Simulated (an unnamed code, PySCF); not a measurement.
CCl₂F₂. Atoms are numbered in the order given.

```xyz
5

F      0.0000     1.0764    -1.1254
C      0.0000     0.0000    -0.3457
F      0.0000    -1.0764    -1.1254
Cl    -1.4698     0.0000     0.6568
Cl     1.4698     0.0000     0.6568
```

Coordinates come from a B3LYP-D3(BJ)/def2-SVP optimisation.

Vertical ionisation energy (IE) and electron affinity (EA) in eV. Rows of orbital energies are one-electron estimates. Where ΔSCF, EOM or ADC give a negative EA the extra electron is unbound and the value depends on the basis.

| level | IE | EA |
|---|---|---|
| −ε(HOMO), −ε(LUMO), M06-2X/def2-TZVP (PySCF) | 10.87 | -0.16 |
| ΔSCF, PBE0/def2-TZVPD (unnamed code), final states of multiplicity 2 and 2 | 11.87 | -0.51 |

Problem. What vertical singlet–triplet gap does ΔSCF give with PBE0/def2-TZVPD (unnamed code)? (The exact figures need the calculation; the answer reports its results.)

Solution. 6.06 eV (triplet above singlet where positive).
